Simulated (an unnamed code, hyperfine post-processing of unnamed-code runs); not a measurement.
# K2AlFeB2P4H2O18: working out a paramagnetic 1H shift

A spin-polarised calculation (DFT, PBEsol+U, plane-wave PAW, default files (PAW set soft_2), collinear spin, scalar-relativistic; the unnamed code) with all Fe moments parallel (S = 2.5 each) puts a spin density ρ↑ − ρ↓ of 0.002003 e/Å³, counted along the moments, at one H nucleus (1 Fe through links of 106° (1)). Take g = 2, spin-only moments and Θ = 0 K (a pure Curie law); γ/2π of 1H is 42.5775 MHz/T.

**Task.** Find the contact field, the hyperfine constant and the contact shift at 320 K and 250 K, supposing that the crystal is a paramagnet with these local moments at both.

1. A spin density ρ_s carries a moment density μB ρ_s, and the contact field is B_c = (2μ₀/3) μB ρ_s. For 1 e/Å³ that is 7.769 T, so B_c = 0.01556 T.

2. With H = A S·I summed over the ions, A = γB_c/(2πS) = 42.5775 × 0.01556 / 2.5 = 0.265 MHz.

3. In a field B0 the paramagnet reaches only a fraction of saturation, M/M_sat = g μB (S + 1) B0 / [3 k_B (T − Θ)]. At 320 K this is 4.8979e-03 per tesla, or 5.73 % at 11.7 T.

4. The shift is that fraction of B_c over B0, so B0 drops out: δ = 0.01556 × 4.8979e-03 × 10⁶ = 76 ppm at 320 K.

5. At 250 K it scales by (320 − Θ)/(250 − Θ) = 1.280, to 98 ppm.

6. The sign says that the spin at the nucleus is parallel to the Fe moments, as where half-filled orbitals delocalise onto the site. Over this level and the 2 others of the session's ladder with the same moment and an open gap (any hybrids aside), the field runs from 0.0139 to 0.0159 T. Orbital and pseudocontact parts are not included.

Wall times in the study that this comes from, which may hold more runs than are used here (unnamed code, K2AlFeB2P4H2O18, 30 atoms, cutoff 420 eV), all on 4 threads of Arm Neoverse V1, shared host:

| run | level | k-mesh | wall time |
| --- | --- | --- | --- |
| relaxation of atoms and fields at the nuclei | PBEsol+U, spin-polarised | 4×3×3 | 12 min |
| SCF and fields at the nuclei | PBEsol+U, spin-polarised | 5×3×3 | 2.7 min |
| SCF and fields at the nuclei | LDA+U, spin-polarised | 5×3×3 | 2.2 min |
| SCF and fields at the nuclei | PBEsol, spin-polarised | 5×3×3 | 1.7 min |
| SCF and fields at the nuclei (altered settings) | PBEsol+U, spin-polarised | 5×3×3 | 2.4 min |

[Hosts, paths, dates, database ids (printed as entryN), source tags and the programs' standing remarks are cut or masked in the printed files.]
